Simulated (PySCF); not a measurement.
H2I2Si, singlet, at a GFN2-xTB geometry (all electrons, no relativity); SVWN5/STO-3G in PySCF.

PySCF was given this input:
```python
from pyscf import gto, scf, dft

mol = gto.M(
    atom='''
Si    0.002634   -1.216154    0.045901
I     2.007834    0.202067   -0.015650
I    -2.008692    0.193985    0.000701
H     0.009188   -1.936042    1.300149
H    -0.000602   -2.028559   -1.150513
''',
    basis='sto-3g',
    charge=0,
    spin=0,
    verbose=4,
)

mf = dft.RKS(mol)
mf.xc = 'lda,vwn'
mf.kernel()
```

Output, abridged:

```
PySCF version 2.14.0

[INPUT] verbose = 4
[INPUT] num. atoms = 5
[INPUT] num. electrons = 122
[INPUT] charge = 0
[INPUT] spin (= nelec alpha-beta = 2S) = 0
[INPUT] symmetry False subgroup None
[INPUT] Mole.unit = angstrom
[INPUT] Symbol           X                Y                Z      unit          X                Y                Z       unit  Magmom
[INPUT]  1 Si     0.002634000000  -1.216154000000   0.045901000000 AA    0.004977538612  -2.298197985294   0.086740318844 Bohr   0.0
[INPUT]  2 I      2.007834000000   0.202067000000  -0.015650000000 AA    3.794256363590   0.381851288812  -0.029574213849 Bohr   0.0
[INPUT]  3 I     -2.008692000000   0.193985000000   0.000701000000 AA   -3.795877748605   0.366578522274   0.001324698013 Bohr   0.0
[INPUT]  4 H      0.009188000000  -1.936042000000   1.300149000000 AA    0.017362803633  -3.658589145655   2.456925531127 Bohr   0.0
[INPUT]  5 H     -0.000602000000  -2.028559000000  -1.150513000000 AA   -0.001137615127  -3.833420937522  -2.174154472752 Bohr   0.0

nuclear repulsion = 735.143744159745
number of shells = 29
number of NR pGTOs = 195
number of NR cGTOs = 65
basis = sto-3g
ecp = {}

******** <class 'pyscf.dft.rks.RKS'> ********
method = RKS
initial guess = minao
damping factor = 0
level_shift factor = 0
DIIS = <class 'pyscf.scf.diis.CDIIS'>
diis_start_cycle = 1
diis_space = 8
diis_damp = 0
SCF conv_tol = 1e-09
SCF conv_tol_grad = None
SCF max_cycles = 50
direct_scf = True
direct_scf_tol = 1e-13
XC library pyscf.dft.libxc version 7.1.2
    S. Lehtola, C. Steigemann, M. J. T. Oliveira, and M. A. L. Marques,  SoftwareX 7, 1–5 (2018)
XC functionals = lda,vwn
    P. A. M. Dirac,  Math. Proc. Cambridge Philos. Soc. 26, 376 (1930)
    F. Bloch,  Z. Phys. 57, 545 (1929)
    S. H. Vosko, L. Wilk, and M. Nusair,  Can. J. Phys. 58, 1200 (1980)
radial grids:
    Treutler-Ahlrichs [JCP 102, 346 (1995); DOI:10.1063/1.469408] (M4) radial grids

becke partition: Becke, JCP 88, 2547 (1988); DOI:10.1063/1.454033
pruning grids: <function nwchem_prune>
grids dens level: 3
symmetrized grids: False
atomic radii adjust function: <function treutler_atomic_radii_adjust>
small_rho_cutoff = 0
Set gradient conv threshold to 3.16228e-05
Initial guess from minao.
tot grids = 82712
init E= -13936.6530176967
  HOMO = -0.607295066188455  LUMO = -0.370655085830442  gap/eV = 6.43930
cycle= 1 E= -13979.4883618487  delta_E= -42.8  |g|= 0.467  |ddm|= 2.51
  HOMO = -0.103970855035791  LUMO = 0.00763425199284154  gap/eV = 3.03693
cycle= 2 E= -13979.3387373702  delta_E= 0.15  |g|= 0.759  |ddm|= 3.12
  HOMO = -0.135994241210043  LUMO = 0.0508243357075262  gap/eV = 5.08359
cycle= 3 E= -13979.6438526783  delta_E= -0.305  |g|= 0.0509  |ddm|= 1.92
  HOMO = -0.149183004659601  LUMO = 0.0395708985138292  gap/eV = 5.13626
cycle= 4 E= -13979.6451875063  delta_E= -0.00133  |g|= 0.02  |ddm|= 0.174
  HOMO = -0.147697340890217  LUMO = 0.0413409988256489  gap/eV = 5.14400
cycle= 5 E= -13979.6453623515  delta_E= -0.000175  |g|= 0.00166  |ddm|= 0.0414
  HOMO = -0.147673469413637  LUMO = 0.041578369316877  gap/eV = 5.14980
cycle= 6 E= -13979.6453642728  delta_E= -1.92e-06  |g|= 0.000102  |ddm|= 0.00564
  HOMO = -0.147687188505293  LUMO = 0.0415733851097045  gap/eV = 5.15004
cycle= 7 E= -13979.6453642787  delta_E= -5.84e-09  |g|= 8.32e-06  |ddm|= 0.000255
  HOMO = -0.147687779822373  LUMO = 0.0415750968570804  gap/eV = 5.15011
cycle= 8 E= -13979.6453642788  delta_E= -7.64e-11  |g|= 2.25e-07  |ddm|= 1.99e-05
  HOMO = -0.147687799782746  LUMO = 0.0415751462037584  gap/eV = 5.15011
Extra cycle  E= -13979.6453642787  delta_E= 2.18e-11  |g|= 2.58e-07  |ddm|= 1.01e-06
converged SCF energy = -13979.6453642787
```
